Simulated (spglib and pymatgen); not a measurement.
This cell was written in a non-standard basis with a shifted origin.

```
CELL_PARAMETERS angstrom
      7.00023     1.19168    -6.92923
     -3.76859     0.68444    -1.32059
      4.72824     3.18266     0.58624
ATOMIC_POSITIONS crystal
  K  0.30522 0.76943 0.11801
  K  0.80284 0.76943 0.62039
  Nb 0.55403 0.76943 0.36920
  O  0.55403 0.26943 0.36920
  O  0.30201 0.76943 0.62122
  O  0.05403 0.26943 0.86920
  O  0.05403 0.26943 0.36920
  O  0.80605 0.76943 0.11718
  O  0.55403 0.26943 0.86920
  Ta 0.05403 0.76943 0.86920
```

Problem. Reduce this cell to its standard setting and name the space group.

Solution. Tetragonal, point group 4/mmm, Pearson symbol tP10; the primitive cell holds 10 atoms. Sites, in one of the equivalent choices of origin:

Space group P4/mmm (No. 123); a = b = 4.0515 Å, c = 8.0999 Å, α = β = γ = 90.00°

```json
[
 {"atom": "K", "site": "2h", "symmetry": "4mm", "x": "0.5000", "y": "0.5000", "z": "0.2512"},
 {"atom": "Ta", "site": "1a", "symmetry": "4/mmm", "x": "0.0000", "y": "0.0000", "z": "0.0000"},
 {"atom": "Nb", "site": "1b", "symmetry": "4/mmm", "x": "0.0000", "y": "0.0000", "z": "0.5000"},
 {"atom": "O", "site": "2g", "symmetry": "4mm", "x": "0.0000", "y": "0.0000", "z": "0.2480"},
 {"atom": "O", "site": "2f", "symmetry": "mmm.", "x": "0.0000", "y": "0.5000", "z": "0.0000"},
 {"atom": "O", "site": "2e", "symmetry": "mmm.", "x": "0.0000", "y": "0.5000", "z": "0.5000"}
]
```

The structure is the DFT-relaxed one (GGA, GGA+U or r2SCAN) of Materials Project entry mp-1207110. Analysis: spglib and pymatgen, 0.01 Å.
